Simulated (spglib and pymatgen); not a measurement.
```
CELL_PARAMETERS angstrom
      7.31617     0.00000     0.00000
     -3.65808     6.33599     0.00000
      0.00000     0.00000     4.45241
ATOMIC_POSITIONS crystal
  Gd 0.42609 0.42609 0.00000
  Gd 0.00000 0.57391 0.00000
  Gd 0.57391 0.00000 0.00000
  Mg 0.24330 0.00000 0.50000
  Mg 0.75670 0.75670 0.50000
  Mg 0.00000 0.24330 0.50000
  Ga 0.00000 0.00000 0.00000
  Ga 0.66667 0.33333 0.50000
  Ga 0.33333 0.66667 0.50000
```

**Question.** Write the same structure as an XYZ file.

**Answer.** 
```xyz
9
Lattice="7.3162 0.0000 0.0000 -3.6581 6.3360 0.0000 0.0000 0.0000 4.4524" Properties=species:S:1:pos:R:3 pbc="T T T"
Gd     1.5587     2.6997     0.0000
Gd    -2.0994     3.6363     0.0000
Gd     4.1988     0.0000     0.0000
Mg     1.7800     0.0000     2.2262
Mg     2.7681     4.7944     2.2262
Mg    -0.8900     1.5415     2.2262
Ga     0.0000     0.0000     0.0000
Ga     3.6581     2.1120     2.2262
Ga     0.0000     4.2240     2.2262
```

The structure is the DFT-relaxed one (GGA, GGA+U or r2SCAN) of Materials Project entry mp-574004. (spglib and pymatgen; tolerance 0.01 Å.)
